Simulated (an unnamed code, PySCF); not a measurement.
Process, species as SMILES: CC(C)(C)[SiH3] -> [CH2]C(C)(C)[SiH3] + H atom (the C-H bond at the site shown breaks; other sites are not compared here)
Each molecule is optimised on its own at B3LYP-D3(BJ)/def2-TZVP (unnamed code), one conformer each, not searched for the lowest. Frequencies are from the unnamed code or PySCF.

Quantity: bond dissociation energy (enthalpy at 298 K, with B3LYP-D3(BJ) rigid-rotor harmonic-oscillator terms), in kcal/mol. Valence correlation only, unless marked. UHF or UKS for open shells. No spin-orbit coupling. Non-relativistic. Basis-set limits of correlation are two-point, X^-3; Hartree-Fock from the larger set. The bracket is a focal-point correction in the basis named.

```tsv
level	program	bond dissociation energy (kcal/mol)
HF/STO-3G	unnamed code	104.7
```

### Question
What does RI-MP2/CBS(cc-pV(T+d)Z,cc-pV(Q+d)Z)+[CCSD(T)-MP2]/cc-pV(T+d)Z (unnamed code) give?

### Answer
99.9 kcal/mol, so HF/STO-3G differs from it by 4.8 kcal/mol.
